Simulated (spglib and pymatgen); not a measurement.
Space group P4₂/mnm (No. 136); a = 4.538 Å, b = 4.538 Å, c = 8.723 Å, α = 90.00°, β = 90.00°, γ = 90.00°

```
atom  site  symmetry       x       y       z
----  ----  --------  ------  ------  ------
Li      4e      2.mm  0.0000  0.0000  0.3379
Ge      2a      m.mm  0.0000  0.0000  0.0000
F       4f      m.2m  0.2824  0.2824  0.0000
F       8j       ..m  0.3083  0.3083  0.3480
```

Decompose the zone-centre vibrations into irreducible representations and say which are IR or Raman active.

Point group 4/mmm, 18 atoms in the primitive cell, 54 modes. Γ = 4A1g + 2A2g + 2B1g + 4B2g + 6Eg + A1u + 5A2u + 5B1u + B2u + 9Eu. Acoustic: A2u + Eu. IR active: 4A2u + 8Eu. Raman active: 4A1g + 2B1g + 4B2g + 6Eg. Silent: 2A2g + A1u + 5B1u + B2u. (Labels as in phonopy's character tables, standard setting.)

Structure: Materials Project mp-7791, relaxed with DFT. Analysis: spglib and pymatgen, 0.01 Å.
